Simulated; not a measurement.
# BaTe (Fm-3m): thermal expansion under pressure, part 2 of 4

Aim: how pressure changes the thermal expansion of BaTe.

DFT RPBE, scalar-relativistic, plane waves, PAW.

So far. Step 2 (Probe on a coarse mesh): The start is under 5.3 GPa at this level and looks like an insulator or semiconductor on this mesh.

The database entry behind the starting cell differs from later determinations by our own check (about 2.5 % short), so it need not match the best structure at ambient conditions.

## 4. A second relaxation

The relaxation is run once more from where the first one ended, as the script does after a large change of volume or of the gap, with mesh and occupations reviewed.

Contents of input.yaml:

```yaml
crystal:
  lattice:
    - [0.0, 3.5823439033, 3.5823439033]
    - [3.5823439033, 0.0, 3.5823439033]
    - [3.5823439033, 3.5823439033, 0.0]
  atoms:
    - { symbol: Ba, position: [0.0, 0.0, 0.0] }
    - { symbol: Te, position: [0.5, 0.5, 0.5] }
kpoints:
  mp_grid: { grid: [8, 8, 8] }
hamiltonian:
  xc: rpbe
scf:
  occupations: { method: gaussian, width: 0.02 }
output:
  forces: true
  stress: true
  eigenvalues: true
  write_density: true
  write_potential: true
  elf: true
  volumetric_format: npy
relax:
  adjacent_minimum: "off"
  f_tol: 0.005
  max_steps: 80
  cell: { stress_tol: 0.05 }
```

Started as:

```sh
$ dft run input.yaml --threads 4 --pin off --max-ram 8192MiB --backend cpu --events-out ev --progress --plain --runs-dir out
```

Numbers of over 12 decimals in the logs are rounded to 6 here.

Log:

```text
[...]
Crystal: 2 atoms, lattice volume = 91.946 Å³
Basis set: ecut = 420 eV, 1807 PW (Γ), exchange–correlation on 72×72×72 points (8 copies of the dense FFT grid, shifted against one another)
Bands: 17, of which v1, the nominal top of the filled ones, is band 13 counted from 1 (12 counted from 0)
Symmetry: 48 space group operations
[...]
k-points: 29 of 512
[...]
SCF iter   1: F=—  HF=-12951.689195 eV  |F-HF|=—  |Δ(HF+E_count)|=         —  Δρ=1.18e-3  dr2=1.06e-3  ethr=1.77e-3  ⟨swp⟩=9.8  Hψ=3312  notcnv=0
[...]
SCF iter   6: F=-12951.689859 eV  HF=-12951.689859 eV  |F-HF|=6.89e-9  |Δ(HF+E_count)|=   2.03e-7  Δρ=2.00e-6  dr2=8.18e-9  ethr=3.73e-10  ⟨swp⟩=8.3  Hψ=4064  notcnv=0
SCF 1 converged in 6 iterations: F = -12951.689859 eV  dr2 = 8.18e-9
[...]
relax step   1: F+E_penalty+E_count = -12951.68985857 eV  Δ(F+E_penalty+E_count) = +0.000e0 eV  max|allowed force component| = 1.344e-29 eV/Å  Δτ_max = 0.0000 Å  P = +0.039 GPa  Ω = 91.946 Å³  (6 SCF iters, dr2 threshold 1.00e-7 eV, accepted)
[...]
SCF iter   1: F=—  HF=-12951.689857 eV  |F-HF|=—  |Δ(HF+E_count)|=         —  Δρ=2.87e-6  dr2=9.85e-9  ethr=6.43e-7  ⟨swp⟩=3.3  Hψ=4746  notcnv=0
eigensolver tolerance schedule: the retry pair's looser diagonalisation over-reported the residual by 16953.20 of it (diagonalisation noise at an unbounded share of the residual, at the tolerance the schedule requests for it); recorded, not acted on — ethr = c·dr2/N_el stays at c = 1.0e-1
[...]
SCF iter   2: F=—  HF=-12951.689859 eV  |F-HF|=—  |Δ(HF+E_count)|=   2.04e-6  Δρ=1.31e-6  dr2=1.88e-9  ethr=3.79e-11  ⟨swp⟩=3.2  Hψ=1240  notcnv=0
[...]
SCF iter   5: F=-12951.689859 eV  HF=-12951.689859 eV  |F-HF|=7.28e-12  |Δ(HF+E_count)|=  6.00e-11  Δρ=1.42e-7  dr2=1.15e-11  ethr=1.00e-12  ⟨swp⟩=6.9  Hψ=2355  notcnv=0
SCF 2 converged in 5 iterations: F = -12951.689859 eV  dr2 = 1.15e-11
relax step   2: F+E_penalty+E_count = -12951.68985857 eV  Δ(F+E_penalty+E_count) = -5.832e-9 eV  max|allowed force component| = 1.578e-29 eV/Å  Δτ_max = 0.0000 Å  P = +0.039 GPa  Ω = 91.946 Å³  stress off target by 3.90e-2 GPa  SCF on the basis re-selected at this cell (its energy is not comparable with the rows above)  (5 SCF iters)
[...]
SCF converged after 5 iterations
Free energy (F): -12951.689859 eV
[...]
Internal energy: -12951.689859 eV  (E = F + TS)
E sigma→0 (E₀):  -12951.689859 eV
Fermi energy:    6.730746 eV
[...]
--- Stress (GPa, compression-positive) ---
        0.038987      -0.000000      -0.000000
       -0.000000       0.038987       0.000000
       -0.000000       0.000000       0.038987
  P = ⅓ Tr σ = 0.0390 GPa (0.390 kbar)
--- Band table (eV; the first three rows and the last of 29) ---
  k-point 0: bands = [... 9 lower, -3.4967, 5.8051, 5.8051, 5.8051, 8.7097, 8.9292, 8.9292, 8.9292]
  k-point 1: bands = [... 9 lower, -3.4146, 5.3697, 5.6206, 5.6206, 8.9032, 9.1003, 9.1003, 9.3442]
  k-point 2: bands = [... 9 lower, -3.2207, 4.6280, 5.2634, 5.2634, 9.0601, 9.5608, 9.5608, 10.4954]
  k-point 28: bands = [... 9 lower, -3.1753, 4.7139, 4.9767, 4.9767, 9.4071, 9.4071, 10.5574, 10.7695]
--- Relaxed structure (1 steps of the walk, 1 accepted, 1 SCFs on fresh bases) ---
[...]
cell:  # Å, volume = 91.9458 Å³
    - [0.0, 3.5823439033, 3.5823439033]
    - [3.5823439033, 0.0, 3.5823439033]
    - [3.5823439033, 3.5823439033, 0.0]
  atoms:
    - { symbol: Ba, position: [0.0, 0.0, 0.0] }
    - { symbol: Te, position: [0.5, 0.5, 0.5] }
```

It took 2.1 s on 4 threads of Arm Neoverse V2, shared host; peak memory 0.42 GiB; 7.3 s of CPU time.

Little changed from the start: no atom moved by 0.005 Å and no cell edge by 0.1 %.

This step gave:

```yaml
pressure: 0.03899 GPa
```

ELF in the ac plane of the conventional cell at fractional y = 0.000, with atoms of Ba and Te within 0.2 Å of it. It is the smooth field of the valence electrons, not physical close to the nuclei.

Ten even steps from '_' (0.04) to '@' (0.85), each cell a mean:
```
..**@@##..==%%**--____..++##**..==@@%%::
%%@@@@++__--%%##++--::==**%%**..::%%@@%%
@@%%**..__--##%%##****##%%%%++____==%%@@
==--..____..++##%%%%%%%%%%**--______::==
......______..----======--::________....
******==::________......________--++****
##%%%%##==____..++####**--____::**%%%%##
++++##%%**....**@@@@@@@@%%--__--%%%%**++
..--++%%**..--%%@@**==%%@@**..==%%##==..
__..++##**..==@@%%..__==@@##..==%%**::__
__..++##**..==@@%%::..**@@##..==%%**--__
::==**%%**..::%%@@%%%%@@@@++__--%%##++--
**##%%%%++____==%%@@@@%%**..__--##%%##**
%%%%%%**--______::====--..____..++##%%%%
====--::________..........______..----==
....________--++**********==::________..
##**--____::**%%%%####%%%%##==____..++##
@@@@%%--__--%%%%**++++++##%%**....**@@@@
==%%@@**..==%%##==....--++%%**..--%%@@**
__==@@##..==%%**::____..++##**..==@@%%..
```
Columns run along a (7.2 Å), rows up along c (7.2 Å), edges of the conventional cell, whose origin can differ from the input's. Atoms in or near the plane, at fractional coordinates: Ba at (0.00, 0.00), Ba at (0.50, 0.50), Te at (0.50, 0.00), Te at (0.00, 0.50).

Valence density in the ac plane of the conventional cell at fractional y = 0.000, with atoms of Ba and Te within 0.2 Å of it. It is the smooth field of the valence electrons, not physical close to the nuclei.

Ten steps, logarithmic in the rise over the least value, from '_' (0 e/Å³) to '@' (15 e/Å³), each cell a mean:
```
--====::....::--**@@@@##==::..__..--====
====--..____..::==****++--::..__..::====
----::______....::------::..______..::--
....__________....::::....__________....
..________________....__________________
....______________....______________....
::::....________..::::::..________..::::
==--::..______::--======::..____..::--==
%%**--::..__..--==========::____..--++##
@@%%==::......--==--::====::....::--**@@
@@##==::..__..--====--====::....::--**@@
**++--::..__..::========--..____..::==**
----::..______..::------::______....::--
::....__________........__________....::
..__________________..________________..
..______________........______________..
::::..________..::::::::....________..::
====::..____..::--====--::..______::--==
======::____..--++##%%**--::..__..--====
::====::....::--**@@@@%%==::......--==--
```
Columns run along a (7.2 Å), rows up along c (7.2 Å), edges of the conventional cell, whose origin can differ from the input's. Atoms in or near the plane, at fractional coordinates: Ba at (0.00, 0.00), Ba at (0.50, 0.50), Te at (0.50, 0.00), Te at (0.00, 0.50).

Electrostatic potential energy in the ac plane of the conventional cell at fractional y = 0.000, with atoms of Ba and Te within 0.2 Å of it. With pseudopotentials it is smooth inside the atoms' cores, unlike the true potential.

Values in eV, 11 rows by 16 columns, each cell a mean:
```
-34 -27  -8   5   8   3  -7  13  17  -2  -2   8   7  -2 -21 -33
-11  -4   3   7   9   9   4  -3  -4   1   7   9   8   5  -1  -9
  6   7   8   9  10   9   8   7   7   8   9   9   9   9   8   7
  1   5   9  10   9   6   2  -3  -4   1   5   8   9   9   7   2
  8  -6   1   8   7   0 -17 -30 -31 -23  -5   5   8   5  -7   4
 24   7  -5   7   6  -4 -26 -35 -35 -31 -12   4   8   1  -5  24
 -1  -6   3   9   7   2 -12 -24 -26 -17  -2   6   9   6  -4  -3
  5   7   9  10   9   7   5   2   1   4   7   8  10   9   8   6
  5   6   8   9  10   9   8   7   7   8   9  10   9   8   7   5
-19 -11   1   7   9   8   0  -6  -6  -3   6   9   8   4  -6 -17
-35 -30 -11   4   8   2  -6  21  24   3  -4   7   6  -3 -24 -34
```
Columns run along a (7.2 Å; values clipped at the 3rd and 97th percentile), rows up along c (7.2 Å), edges of the conventional cell, whose origin can differ from the input's. Atoms in or near the plane, at fractional coordinates: Ba at (0.00, 0.00), Ba at (0.50, 0.50), Te at (0.50, 0.00), Te at (0.00, 0.50).

## 5. Tight relaxation

The relaxation is repeated with tighter thresholds on force and stress, since phonons are sensitive to what is left; a change of mesh or smearing in the input moves the cell too.

input.yaml, the sections that differ from step 4:

```yaml
scf:
  occupations: { method: fixed }
output:
  forces: true
  stress: true
  eigenvalues: true
relax:
  adjacent_minimum: "off"
  f_tol: 0.001
  max_steps: 60
  cell: { stress_tol: 0.01 }
# crystal, kpoints, hamiltonian: as in step 4
```

Log:

```text
[...]
Crystal: 2 atoms, lattice volume = 91.946 Å³
Basis set: ecut = 420 eV, 1807 PW (Γ), exchange–correlation on 72×72×72 points (8 copies of the dense FFT grid, shifted against one another)
Bands: 17, of which v1, the nominal top of the filled ones, is band 13 counted from 1 (12 counted from 0)
Symmetry: 48 space group operations
[...]
k-points: 29 of 512
[...]
k-point 28: bands = [... 9 lower, -3.1864, 4.7037, 4.9652, 4.9652, 9.3942, 9.3942, 10.5413, 10.7523]
--- Relaxed structure (2 steps of the walk, 2 accepted, 1 SCFs on fresh bases) ---
[...]
cell:  # Å, volume = 92.0646 Å³
    - [0, 3.583887, 3.583887]
    - [3.583887, 0, 3.583887]
    - [3.583887, 3.583887, 0]
  atoms:
    - { symbol: Ba, position: [0, 0, 0] }
    - { symbol: Te, position: [0.500000, 0.500000, 0.500000] }
[key lines of the parts left out:]
SCF converged after 6 iterations
Free energy (F): -12951.689878 eV
Fermi energy:    5.792893 eV
P = ⅓ Tr σ = 0.0063 GPa (0.063 kbar)
```

It took 2.7 s on 4 threads; peak memory 0.42 GiB.

Little changed from the start: no atom moved by 0.005 Å and no cell edge by 0.1 %.

Numbers from this step:

```
pressure          : 0.006297 GPa
gap on the k-mesh : 1.853 eV
volume per atom   : 46.03 Å³
```

The residual pressure is 0.0063 GPa, small enough for phonons.

## 6. Relaxation under pressure, pressure 5 GPa

The study at pressure needs a start near its own equilibrium, so the cell is first relaxed to that pressure.

input.yaml, the sections that differ from step 5:

```yaml
crystal:
  lattice:
    - [0.0, 3.5838865951, 3.5838865951]
    - [3.5838865951, 0.0, 3.5838865951]
    - [3.5838865951, 3.5838865951, 0.0]
  atoms:
    - { symbol: Ba, position: [0.0, 0.0, 0.0] }
    - { symbol: Te, position: [0.5, 0.5, 0.5] }
relax:
  adjacent_minimum: "off"
  f_tol: 0.001
  max_steps: 60
  cell: { stress_tol: 0.05, p_target: 5.0 }
# kpoints, hamiltonian, scf, output: as in step 5
```

Log:

```text
[...]
Crystal: 2 atoms, lattice volume = 92.065 Å³
Basis set: ecut = 420 eV, 1807 PW (Γ), exchange–correlation on 72×72×72 points (8 copies of the dense FFT grid, shifted against one another)
Bands: 17, of which v1, the nominal top of the filled ones, is band 13 counted from 1 (12 counted from 0)
Symmetry: 48 space group operations
[...]
k-points: 29 of 512
[...]
k-point 28: bands = [... 9 lower, -1.8179, 5.9433, 6.3883, 6.3883, 10.9145, 10.9145, 12.4648, 12.8151]
--- Relaxed structure (4 steps of the walk, 4 accepted, 1 SCFs on fresh bases) ---
[...]
cell:  # Å, volume = 79.6688 Å³
    - [0, 3.415226, 3.415226]
    - [3.415226, 0, 3.415226]
    - [3.415226, 3.415226, 0]
  atoms:
    - { symbol: Ba, position: [0, 0, 0] }
    - { symbol: Te, position: [0.5, 0.5, 0.5] }
[key lines of the parts left out:]
SCF converged after 5 iterations
Free energy (F): -12951.519675 eV
Fermi energy:    7.280011 eV
P = ⅓ Tr σ = 4.9971 GPa (49.971 kbar)
```

Wall time 4.5 s (4 threads); peak memory 0.42 GiB.

Step by step:

| step | energy less that of the first step (eV) | largest force component (eV/Å) | pressure (GPa) | volume (Å³) |
| --- | --- | --- | --- | --- |
| 1 | 0.0000 | 0.0000 | 0.01 | 92.06 |
| 2 | 0.1831 | 0.0000 | 5.24 | 79.25 |
| 3 | 0.1667 | 0.0000 | 4.95 | 79.76 |
| 4 | 0.1696 | 0.0000 | 5.00 | 79.67 |
| 5* | 0.1702 | 0.0000 | 5.00 | 79.67 |

Relaxation steps marked * repeat the geometry before them on a plane-wave basis chosen anew for their cell, so energy and pressure can jump there.

The run keeps the 48 symmetry operations that it works with, so distortions that break them were not tested.

| conventional cell, symmetrised | before | after | change |
| --- | --- | --- | --- |
| a (Å) | 7.168 | 6.830 | -4.7 % |
| b (Å) | 7.168 | 6.830 | -4.7 % |
| c (Å) | 7.168 | 6.830 | -4.7 % |
| volume (Å³/atom) | 46.03 | 39.83 | -13.5 % |

The relaxed structure:

```xyz
2
Lattice="0.0000 3.4152 3.4152 3.4152 0.0000 3.4152 3.4152 3.4152 0.0000" Properties=species:S:1:pos:R:3 pbc="T T T"
Ba    0.0000    0.0000    0.0000
Te    3.4152    3.4152    3.4152
```

This step gave:

```
pressure          : 4.997 GPa
gap on the k-mesh : 1.549 eV
volume per atom   : 39.83 Å³
```

The cell shrank by 13.5 % in volume.

(Continued in part 3 of 4.)

[Logs are printed without paths, hosts, clocks, repeated set-up lines and the standing remarks that a program may print on its own settings, such as how far it seeks lower states.]

[Hosts, paths, dates, database ids (printed as entryN), source tags and the programs' standing remarks are cut or masked in the printed files.]

[A step with changed settings may run another functional than the one named; its input shows which.]

[Pressures of single members of a volume series are the stress at the run's cutoff; with an incomplete basis they can lie off −dE/dV of the same runs, and they are not shown converged.]
